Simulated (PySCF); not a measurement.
Gas-phase reaction: 2 TiCl4.NH3 + 3 O ⇌ 2 TiCl4 + 2 N + 3 H2O

Computed with PySCF (xtb for GFN2) and rigid-rotor harmonic-oscillator thermochemistry at 1 bar. † marks an energy on the PBE0/def2-TZVP geometry and frequencies; other levels use their own. CCSD(T) freezes the core. Open shells (unrestricted): O (multiplicity 3), N (multiplicity 4); the rest are closed-shell singlets. GFN2 has no spin-polarisation term. Spin-orbit splitting is ignored; it lowers the true energy and changes the entropy of O. Adducts (TiCl4.NH3) have no counterpoise correction, and HF, PBE, BLYP, B3LYP and PBE0 lack dispersion. TiCl4.NH3: computed as isolated molecules; such fragments, hydroxides, amides, oligomers or adducts are transient or little studied in the gas. CCSD(T) isn't extrapolated to the basis-set limit. Warning, large T1 diagnostic: TiCl4, TiCl4.NH3 (CCSD(T)/def2-SVP†).

PBE0/def2-TZVP gives ΔH°(298 K) = -250 kJ.

Question: What do CCSD(T)/def2-SVP†, GFN2-xTB, r2SCAN/def2-TZVP† give?

Answer: CCSD(T)/def2-SVP†: -221 kJ; GFN2-xTB: -472 kJ; r2SCAN/def2-TZVP†: -280 kJ. For scale, ΔH°(298 K) is -250 kJ at this level, -251 kJ at ωB97M-V/def2-TZVP†, and runs from -472 to -53 kJ over the 19 levels computed († marks an energy on the PBE0/def2-TZVP geometry).
